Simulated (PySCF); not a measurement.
CH₄Cl₂FNSi, SMILES Cl[Si](CF)(Cl)N.

The structure is a stationary point at B3LYP-D3(BJ)/def2-SVP. The structure was generated by enumeration, and PubChem lists no compound with its InChIKey, so it may never have been made. The values are those of a single conformer.

Two levels are set side by side: TDA-PBE/def2-SVPD (PySCF) and TDA-B3LYP/def2-SVPD (PySCF). Vertical, same geometry. The lowest singlet is HOMO→LUMO 96 % with PBE and HOMO→LUMO 96 % with the other functional; states are paired by order. Differences are taken from unrounded values.

```
quantity                               TDA-B3LYP
-------------------------------------  ---------
lowest singlet excitation (eV)              6.73
lowest triplet excitation (TDA) (eV)        6.34
first bright state (f over 0.05) (eV)       7.50
its oscillator strength                     0.08
```

### Question
What does TDA-PBE give, and how far is it from TDA-B3LYP? (An estimate is asked for; the answer gives what the named calculation found.)

### Answer

```
quantity                               TDA-PBE  TDA-PBE minus TDA-B3LYP
-------------------------------------  -------  -----------------------
lowest singlet excitation (eV)            6.13                    -0.59
lowest triplet excitation (TDA) (eV)      5.87                    -0.47
first bright state (f over 0.05) (eV)     6.74                    -0.76
its oscillator strength                   0.06                    -0.02
```

Functionals without exact exchange tend to place singlet excitations lower, as here. Differences between two approximate levels are no errors against the true value.

Rough cost on one machine, each run with all the roots and properties that it gave: TDA-B3LYP against TDA-PBE about 3 times.
